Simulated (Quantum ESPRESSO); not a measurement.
## TmTl: a ladder in the k mesh

Two starts of TmTl are run at each rung of the k mesh.

Program: Quantum ESPRESSO 7.5. Level of theory: PBE; plane waves with SSSP 1.3 efficiency PBE potentials, no spin-orbit coupling (settings of the first rung). Results are calculated unless marked as measured.

### Step 1. Starting point

It takes space group Pm-3m (No. 221, cubic). The conventional cell has a = 3.711 Å, b = 3.711 Å, c = 3.711 Å, α = 90.00°, β = 90.00°, γ = 90.00°. Nearest to Tm lie 8 Tl at 3.21 Å. Tl has 8 Tm at 3.21 Å nearest. Farther neighbours are not listed.

The cell comes from the Crystallography Open Database.

### Step 2. Rung 1, start ferro +

ASE passes magmoms on as starting_magnetization. pw.x reads values of 1 or more as Bohr magnetons; where all are smaller, it reads them as fractions of the valence charge.

The input, pw.py:

```python
from ase import Atoms
from ase.calculators.espresso import Espresso, EspressoProfile

atoms = Atoms(['Tm', 'Tl'],
    cell=[[3.711, 0.0, 0.0],
         [0.0, 3.711, 0.0],
         [0.0, 0.0, 3.711]],
    scaled_positions=[[0.5, 0.5, 0.5],
         [0.0, 0.0, 0.0]],
    pbc=True,
    magmoms=[2.0, 0.0])
input_data = {
    'control': {'calculation': 'scf', 'prefix': 'pwscf', 'outdir': './tmp', 'disk_io': 'nowf', 'tprnfor': True, 'tstress': True},
    'system': {'ecutwfc': 50.0, 'ecutrho': 400.0, 'nbnd': 26, 'occupations': 'smearing', 'smearing': 'fd', 'degauss': 0.00734986, 'nspin': 2},
    'electrons': {'conv_thr': 4e-09, 'electron_maxstep': 150, 'mixing_beta': 0.3},
}
atoms.calc = Espresso(
    profile=EspressoProfile(command='mpirun -n 4 pw.x -nk 1', pseudo_dir='pseudo'),
    pseudopotentials={'Tl': 'Tl_pbe_v1.2.uspp.F.UPF', 'Tm': 'Tm.paw.z_23.atompaw.wentzcovitch.v1.2.upf'},
    input_data=input_data,
    kpts=(2, 2, 2),
    koffset=(0, 0, 0))
atoms.get_potential_energy()
energy = atoms.calc.results['free_energy']
print(f'free energy: {energy:.6f} eV')
print('site moments (muB):', atoms.get_magnetic_moments().round(3))
```

The input, espresso.pwi:

```
&CONTROL
   calculation      = 'scf'
   tstress          = .true.
   tprnfor          = .true.
   outdir           = './tmp'
   prefix           = 'pwscf'
   disk_io          = 'nowf'
   pseudo_dir       = 'pseudo'
/
&SYSTEM
   nbnd             = 26
   ecutwfc          = 50.0
   ecutrho          = 400.0
   occupations      = 'smearing'
   degauss          = 0.00734986
   smearing         = 'fd'
   nspin            = 2
   starting_magnetization(1) = 2.0
   starting_magnetization(2) = 0.0
   ntyp             = 2
   nat              = 2
   ibrav            = 0
/
&ELECTRONS
   electron_maxstep = 150
   conv_thr         = 4e-09
   mixing_beta      = 0.3
/
&IONS
/
&CELL
/
&FCP
/
&RISM
/
ATOMIC_SPECIES
Tm  168.93422 Tm.paw.z_23.atompaw.wentzcovitch.v1.2.upf
Tl  204.38 Tl_pbe_v1.2.uspp.F.UPF

K_POINTS automatic
2 2 2  0 0 0

CELL_PARAMETERS angstrom
3.71100000000000 0.00000000000000 0.00000000000000
0.00000000000000 3.71100000000000 0.00000000000000
0.00000000000000 0.00000000000000 3.71100000000000

ATOMIC_POSITIONS angstrom
Tm  1.8555000000 1.8555000000 1.8555000000  
Tl  0.0000000000 0.0000000000 0.0000000000
```

Started as:

```sh
> OMP_NUM_THREADS=1 python3 pw.py > pw.log
```

What it wrote:

```text
free energy: -14849.581883 eV
site moments (muB): [1.443 0.012]

--- espresso.pwo ---
Program PWSCF v.7.5 starts

Warning: card &CELL ignored
Warning: card &FCP ignored
Warning: card &RISM ignored

     file Tm.paw.z_23.atompaw.wentzcovitch.v1.2.upf: wavefunction(s)  6S 0P 5D 0D 4F 0F renormalized
     Message from routine setup:
     using ibrav=0 with symmetry is DISCOURAGED, use correct ibrav instead

     R & G space division:  proc/nbgrp/npool/nimage =       4
     Subspace diagonalization in iterative solution of the eigenvalue problem:

     Parallelization info
     --------------------
     sticks:   dense  smooth     PW     G-vecs:    dense   smooth      PW
     Min         390     194     60                11668     4128     700
     Max         392     195     61                11672     4133     701
     Sum        1565     777    241                46681    16519    2801

     Using Slab Decomposition

     bravais-lattice index     =            0
     lattice parameter (alat)  =       7.0128  a.u.
     unit-cell volume          =     344.8812 (a.u.)^3
     number of atoms/cell      =            2
     number of atomic types    =            2
     number of electrons       =        36.00
     number of Kohn-Sham states=           26
     kinetic-energy cutoff     =      50.0000  Ry
     charge density cutoff     =     400.0000  Ry
     scf convergence threshold =      4.0E-09
     mixing beta               =       0.3000
     number of iterations used =            8  plain     mixing
     Exchange-correlation= SLA  PW   PBE  PBE
                           (   1   4   3   4   0   0   0)

     celldm(1)=   7.012774  celldm(2)=   0.000000  celldm(3)=   0.000000
     celldm(4)=   0.000000  celldm(5)=   0.000000  celldm(6)=   0.000000

     crystal axes: (cart. coord. in units of alat)
               a(1) = (   1.000000   0.000000   0.000000 )
               a(2) = (   0.000000   1.000000   0.000000 )
               a(3) = (   0.000000   0.000000   1.000000 )

     reciprocal axes: (cart. coord. in units 2 pi/alat)
               b(1) = (  1.000000  0.000000  0.000000 )
               b(2) = (  0.000000  1.000000  0.000000 )
               b(3) = (  0.000000  0.000000  1.000000 )

     PseudoPot. # 1 for Tm read from file:
     Tm.paw.z_23.atompaw.wentzcovitch.v1.2.upf
     Pseudo is Projector augmented-wave + core cor, Zval = 23.0

     PseudoPot. # 2 for Tl read from file:
     Tl_pbe_v1.2.uspp.F.UPF
     Pseudo is Ultrasoft + core correction, Zval = 13.0

     atomic species   valence    mass     pseudopotential
     Tm               23.00   168.93422     Tm( 1.00)
     Tl               13.00   204.38000     Tl( 1.00)

     Starting magnetic structure
     atomic species   magnetization
     Tm              0.087
     Tl              0.000

     48 Sym. Ops., with inversion, found

   Cartesian axes

     site n.     atom                  positions (alat units)
         1        Tm     tau(   1) = (   0.5000000   0.5000000   0.5000000  )
         2        Tl     tau(   2) = (   0.0000000   0.0000000   0.0000000  )

     number of k points=     4  Fermi-Dirac smearing, width (Ry)=  0.0073
                       cart. coord. in units 2pi/alat
        k(    1) = (   0.0000000   0.0000000   0.0000000), wk =   0.1250000
        k(    2) = (   0.0000000   0.0000000  -0.5000000), wk =   0.3750000
        k(    3) = (   0.0000000  -0.5000000  -0.5000000), wk =   0.3750000
        k(    4) = (  -0.5000000  -0.5000000  -0.5000000), wk =   0.1250000

     Dense  grid:    46681 G-vectors     FFT dimensions: (  45,  45,  45)

     Smooth grid:    16519 G-vectors     FFT dimensions: (  32,  32,  32)

     Generating pointlists ...
     new r_m :   0.3572 (alat units)  2.5052 (a.u.) for type    1
     new r_m :   0.3572 (alat units)  2.5052 (a.u.) for type    2

     Initial potential from superposition of free atoms

     starting charge      35.9908, renormalised to      36.0000

     negative rho (up, down):  2.426E-02 2.431E-02
     Starting wfcs are   41 randomized atomic wfcs
     Checking if some PAW data can be deallocated...

     Self-consistent Calculation

     iteration #  1     ecut=    50.00 Ry     beta= 0.30
     Davidson diagonalization with overlap
     ethr =  1.00E-02,  avg # of iterations =  2.8

     negative rho (up, down):  2.434E-02 2.434E-02

     total energy              =   -1090.34363524 Ry
     estimated scf accuracy    <       1.73605887 Ry

     total magnetization       =     0.28 Bohr mag/cell
     absolute magnetization    =     0.29 Bohr mag/cell

     iteration #  2     ecut=    50.00 Ry     beta= 0.30
     Davidson diagonalization with overlap
     ethr =  4.82E-03,  avg # of iterations =  5.2

     negative rho (up, down):  2.431E-02 2.432E-02

     total energy              =   -1086.95770277 Ry
     estimated scf accuracy    <      53.16270258 Ry

     total magnetization       =     1.25 Bohr mag/cell
     absolute magnetization    =     1.46 Bohr mag/cell

     [... further iterations left out ...]

     iteration # 24     ecut=    50.00 Ry     beta= 0.30
     Davidson diagonalization with overlap
     ethr =  1.57E-11,  avg # of iterations =  5.0

     negative rho (up, down):  2.546E-02 2.510E-02

     total energy              =   -1091.42423309 Ry
     estimated scf accuracy    <       0.00000002 Ry

     total magnetization       =     1.62 Bohr mag/cell
     absolute magnetization    =     1.64 Bohr mag/cell

     iteration # 25     ecut=    50.00 Ry     beta= 0.30
     Davidson diagonalization with overlap
     ethr =  1.57E-11,  avg # of iterations =  2.0

     negative rho (up, down):  2.546E-02 2.510E-02

     Magnetic moment per site  (integrated on atomic sphere of radius R)
     atom   1 (R=0.357)  charge= 21.1898  magn=  1.4428
     atom   2 (R=0.357)  charge= 11.7756  magn=  0.0123

     End of self-consistent calculation

     [... lines left out ...]
     the Fermi energy is    14.6878 ev

!    total energy              =   -1091.42423309 Ry
     estimated scf accuracy    <          1.6E-09 Ry
     smearing contrib. (-TS)   =      -0.01829620 Ry
     internal energy E=F+TS    =   -1091.40593689 Ry

     The total energy is F=E-TS. E is the sum of the following terms:
     one-electron contribution =    -318.74477904 Ry
     hartree contribution      =     163.55931591 Ry
     xc contribution           =     -97.88481029 Ry
     ewald contribution        =    -350.78721688 Ry
     one-center paw contrib.   =    -487.54844659 Ry

     total magnetization       =     1.62 Bohr mag/cell
     absolute magnetization    =     1.64 Bohr mag/cell

     convergence has been achieved in  25 iterations

     negative rho (up, down):  2.546E-02 2.510E-02

     Forces acting on atoms (cartesian axes, Ry/au):

     atom    1 type  1   force =     0.00000000    0.00000000    0.00000000
     atom    2 type  2   force =     0.00000000    0.00000000    0.00000000

     Total force =     0.000000     Total SCF correction =     0.000000

     Computing stress (Cartesian axis) and pressure

     negative rho (up, down):  2.546E-02 2.510E-02
          total   stress  (Ry/bohr**3)                   (kbar)     P=       67.86
   0.00046133   0.00000000   0.00000000           67.86        0.00        0.00
   0.00000000   0.00046133   0.00000000            0.00       67.86        0.00
   0.00000000   0.00000000   0.00046133            0.00        0.00       67.86

=------------------------------------------------------------------------------=
   JOB DONE.
=------------------------------------------------------------------------------=
```

Elapsed: 23 s, on 4 MPI ranks of AMD EPYC 9R45, shared host; peak memory 0.91 GiB.

Spin moment in the atom's sphere by atom:

```csv
atom,spin moment in the atom's sphere (μB)
Tm1,1.44
Tl2,0.01
```

Numbers from this step:

| Item | Value |
| --- | --- |
| magnetization | 1.619 μB |
| final state | ferromagnetic |

### Step 3. Rung 1, start antiferro q=(1/2,1/2,1/2) +-

The wavevector q is in fractions of the reciprocal vectors of the crystal's primitive cell, as the cells of these inputs are built from it; moments change sign between cells as cos(2π q·R).

The input, pw.py:

```python
from ase import Atoms
from ase.calculators.espresso import Espresso, EspressoProfile

atoms = Atoms(['Tm', 'Tm', 'Tl', 'Tl'],
    cell=[[7.422, 0.0, 0.0],
         [3.711, 3.711, 0.0],
         [3.711, 0.0, 3.711]],
    scaled_positions=[[0.75, 0.5, 0.5],
         [0.25, 0.5, 0.5],
         [0.0, 0.0, 0.0],
         [0.5, 0.0, 0.0]],
    pbc=True,
    magmoms=[2.0, -2.0, 0.0, 0.0])
input_data = {
    'control': {'calculation': 'scf', 'prefix': 'pwscf', 'outdir': './tmp', 'disk_io': 'nowf', 'tprnfor': True, 'tstress': True},
    'system': {'ecutwfc': 50.0, 'ecutrho': 400.0, 'nbnd': 46, 'occupations': 'smearing', 'smearing': 'fd', 'degauss': 0.00734986, 'nspin': 2},
    'electrons': {'conv_thr': 8e-09, 'electron_maxstep': 150, 'mixing_beta': 0.3},
}
atoms.calc = Espresso(
    profile=EspressoProfile(command='mpirun -n 4 pw.x -nk 1', pseudo_dir='pseudo'),
    pseudopotentials={'Tl': 'Tl_pbe_v1.2.uspp.F.UPF', 'Tm': 'Tm.paw.z_23.atompaw.wentzcovitch.v1.2.upf'},
    input_data=input_data,
    kpts=(1, 2, 2),
    koffset=(0, 0, 0))
atoms.get_potential_energy()
energy = atoms.calc.results['free_energy']
print(f'free energy: {energy:.6f} eV')
print('site moments (muB):', atoms.get_magnetic_moments().round(3))
```

Started as:

```sh
> OMP_NUM_THREADS=1 python3 pw.py > pw.log
```

What it wrote:

```text
     [... lines left out ...]
free energy: -29699.133589 eV
site moments (muB): [ 1.306 -1.306 -0.    -0.   ]
--- espresso.pwo ---
Program PWSCF v.7.5 starts
     [... lines left out ...]
     number of atoms/cell      =            4
     [... lines left out ...]
     number of electrons       =        72.00
     number of Kohn-Sham states=           46
     kinetic-energy cutoff     =      50.0000  Ry
     charge density cutoff     =     400.0000  Ry
     scf convergence threshold =      8.0E-09
     [... lines left out ...]
     48 Sym. Ops., with inversion, found (24 have fractional translation)
     [... lines left out ...]
     number of k points=     2  Fermi-Dirac smearing, width (Ry)=  0.0073
     [... lines left out ...]
     iteration # 54     ecut=    50.00 Ry     beta= 0.30
     [... lines left out ...]
     Magnetic moment per site  (integrated on atomic sphere of radius R)
     atom   1 (R=0.179)  charge= 21.1912  magn=  1.3064
     atom   2 (R=0.179)  charge= 21.1913  magn= -1.3063
     atom   3 (R=0.179)  charge= 11.7770  magn= -0.0000
     atom   4 (R=0.179)  charge= 11.7770  magn= -0.0000
     [... lines left out ...]
     the Fermi energy is    14.7312 ev
!    total energy              =   -2182.84624813 Ry
     estimated scf accuracy    <          1.5E-09 Ry
     smearing contrib. (-TS)   =      -0.04036183 Ry
     [... lines left out ...]
     total magnetization       =     0.00 Bohr mag/cell
     absolute magnetization    =     2.64 Bohr mag/cell
     convergence has been achieved in  54 iterations
     [... lines left out ...]
     Total force =     0.000000     Total SCF correction =     0.000000
     [... lines left out ...]
          total   stress  (Ry/bohr**3)                   (kbar)     P=       71.72
     [... lines left out ...]
```

It took 1.9 min on 4 MPI ranks; peak memory 1.2 GiB.

Spin moment in the atom's sphere by atom:

```csv
atom,spin moment in the atom's sphere (μB)
Tm1,1.31
Tm2,-1.31
Tl3,0.00
Tl4,0.00
```

Numbers from this step:

```
magnetization : 0 μB
final state   : antiferromagnetic
```

### Step 4. Rung 2, start ferro +

The input, pw.py:

```python
from ase import Atoms
from ase.calculators.espresso import Espresso, EspressoProfile

atoms = Atoms(['Tm', 'Tl'],
    cell=[[3.711, 0.0, 0.0],
         [0.0, 3.711, 0.0],
         [0.0, 0.0, 3.711]],
    scaled_positions=[[0.5, 0.5, 0.5],
         [0.0, 0.0, 0.0]],
    pbc=True,
    magmoms=[2.0, 0.0])
input_data = {
    'control': {'calculation': 'scf', 'prefix': 'pwscf', 'outdir': './tmp', 'disk_io': 'nowf', 'tprnfor': True, 'tstress': True},
    'system': {'ecutwfc': 50.0, 'ecutrho': 400.0, 'nbnd': 26, 'occupations': 'smearing', 'smearing': 'fd', 'degauss': 0.00734986, 'nspin': 2},
    'electrons': {'conv_thr': 4e-09, 'electron_maxstep': 150, 'mixing_beta': 0.3},
}
atoms.calc = Espresso(
    profile=EspressoProfile(command='mpirun -n 4 pw.x -nk 4', pseudo_dir='pseudo'),
    pseudopotentials={'Tl': 'Tl_pbe_v1.2.uspp.F.UPF', 'Tm': 'Tm.paw.z_23.atompaw.wentzcovitch.v1.2.upf'},
    input_data=input_data,
    kpts=(4, 4, 4),
    koffset=(0, 0, 0))
atoms.get_potential_energy()
energy = atoms.calc.results['free_energy']
print(f'free energy: {energy:.6f} eV')
print('site moments (muB):', atoms.get_magnetic_moments().round(3))
```

Started as:

```sh
> OMP_NUM_THREADS=1 python3 pw.py > pw.log
```

What it wrote:

```text
     [... lines left out ...]
free energy: -14848.769444 eV
site moments (muB): [1.342 0.007]
--- espresso.pwo ---
Program PWSCF v.7.5 starts
     [... lines left out ...]
     number of atoms/cell      =            2
     [... lines left out ...]
     number of electrons       =        36.00
     number of Kohn-Sham states=           26
     kinetic-energy cutoff     =      50.0000  Ry
     charge density cutoff     =     400.0000  Ry
     scf convergence threshold =      4.0E-09
     [... lines left out ...]
     48 Sym. Ops., with inversion, found
     [... lines left out ...]
     number of k points=    10  Fermi-Dirac smearing, width (Ry)=  0.0073
     [... lines left out ...]
     iteration # 29     ecut=    50.00 Ry     beta= 0.30
     [... lines left out ...]
     Magnetic moment per site  (integrated on atomic sphere of radius R)
     atom   1 (R=0.357)  charge= 21.2369  magn=  1.3415
     atom   2 (R=0.357)  charge= 11.7532  magn=  0.0066
     [... lines left out ...]
     the Fermi energy is    14.2927 ev
!    total energy              =   -1091.36451989 Ry
     estimated scf accuracy    <          1.7E-09 Ry
     smearing contrib. (-TS)   =      -0.02470617 Ry
     [... lines left out ...]
     total magnetization       =     1.37 Bohr mag/cell
     absolute magnetization    =     1.37 Bohr mag/cell
     convergence has been achieved in  29 iterations
     [... lines left out ...]
     Total force =     0.000000     Total SCF correction =     0.000000
     [... lines left out ...]
          total   stress  (Ry/bohr**3)                   (kbar)     P=       50.59
     [... lines left out ...]
```

Wall time 28 s (4 MPI ranks); peak memory 0.95 GiB; 1.8 min of CPU time.

This step gave:

* magnetization: 1.374 μB
* final state: ferromagnetic
* largest moment: 1.342 μB

### Step 5. Rung 2, start antiferro q=(1/2,1/2,1/2) +-

The input, pw.py:

```python
from ase import Atoms
from ase.calculators.espresso import Espresso, EspressoProfile

atoms = Atoms(['Tm', 'Tm', 'Tl', 'Tl'],
    cell=[[7.422, 0.0, 0.0],
         [3.711, 3.711, 0.0],
         [3.711, 0.0, 3.711]],
    scaled_positions=[[0.75, 0.5, 0.5],
         [0.25, 0.5, 0.5],
         [0.0, 0.0, 0.0],
         [0.5, 0.0, 0.0]],
    pbc=True,
    magmoms=[2.0, -2.0, 0.0, 0.0])
input_data = {
    'control': {'calculation': 'scf', 'prefix': 'pwscf', 'outdir': './tmp', 'disk_io': 'nowf', 'tprnfor': True, 'tstress': True},
    'system': {'ecutwfc': 50.0, 'ecutrho': 400.0, 'nbnd': 46, 'occupations': 'smearing', 'smearing': 'fd', 'degauss': 0.00734986, 'nspin': 2},
    'electrons': {'conv_thr': 8e-09, 'electron_maxstep': 150, 'mixing_beta': 0.3},
}
atoms.calc = Espresso(
    profile=EspressoProfile(command='mpirun -n 4 pw.x -nk 4', pseudo_dir='pseudo'),
    pseudopotentials={'Tl': 'Tl_pbe_v1.2.uspp.F.UPF', 'Tm': 'Tm.paw.z_23.atompaw.wentzcovitch.v1.2.upf'},
    input_data=input_data,
    kpts=(2, 4, 4),
    koffset=(0, 0, 0))
atoms.get_potential_energy()
energy = atoms.calc.results['free_energy']
print(f'free energy: {energy:.6f} eV')
print('site moments (muB):', atoms.get_magnetic_moments().round(3))
```

Started as:

```sh
> OMP_NUM_THREADS=1 python3 pw.py > pw.log
```

What it wrote:

```text
     [... lines left out ...]
free energy: -29697.664404 eV
site moments (muB): [ 1.352 -1.352  0.     0.   ]
--- espresso.pwo ---
Program PWSCF v.7.5 starts
     [... lines left out ...]
     number of atoms/cell      =            4
     [... lines left out ...]
     number of electrons       =        72.00
     number of Kohn-Sham states=           46
     kinetic-energy cutoff     =      50.0000  Ry
     charge density cutoff     =     400.0000  Ry
     scf convergence threshold =      8.0E-09
     [... lines left out ...]
     48 Sym. Ops., with inversion, found (24 have fractional translation)
     [... lines left out ...]
     number of k points=     6  Fermi-Dirac smearing, width (Ry)=  0.0073
     [... lines left out ...]
     iteration # 32     ecut=    50.00 Ry     beta= 0.30
     [... lines left out ...]
     Magnetic moment per site  (integrated on atomic sphere of radius R)
     atom   1 (R=0.179)  charge= 21.2282  magn=  1.3521
     atom   2 (R=0.179)  charge= 21.2282  magn= -1.3522
     atom   3 (R=0.179)  charge= 11.7533  magn=  0.0000
     atom   4 (R=0.179)  charge= 11.7533  magn=  0.0000
     [... lines left out ...]
     the Fermi energy is    14.3122 ev
!    total energy              =   -2182.73826505 Ry
     estimated scf accuracy    <          4.1E-10 Ry
     smearing contrib. (-TS)   =      -0.03561799 Ry
     [... lines left out ...]
     total magnetization       =    -0.00 Bohr mag/cell
     absolute magnetization    =     2.73 Bohr mag/cell
     convergence has been achieved in  32 iterations
     [... lines left out ...]
     Total force =     0.000000     Total SCF correction =     0.000000
     [... lines left out ...]
          total   stress  (Ry/bohr**3)                   (kbar)     P=       48.75
     [... lines left out ...]
```

Elapsed: 90 s, on 4 MPI ranks; peak memory 1.5 GiB.

Read from the output:

```yaml
magnetization: 0 μB
final_state: antiferromagnetic
largest_moment: 1.352 μB
```

[end of part 1 of 2]

[Logs and program files are shortened in this print: banners, set-up blocks, solver, clock and traceback lines can be left out without a mark of their own.]

[Logs are printed without paths, hosts, clocks, repeated set-up lines and the standing remarks that a program may print on its own settings, such as how far it seeks lower states.]

[Hosts, paths, dates, database ids (printed as entryN), source tags and the programs' standing remarks are cut or masked in the printed files.]

[Where a cell is said to come from a database of computed structures, the database is the Materials Project.]
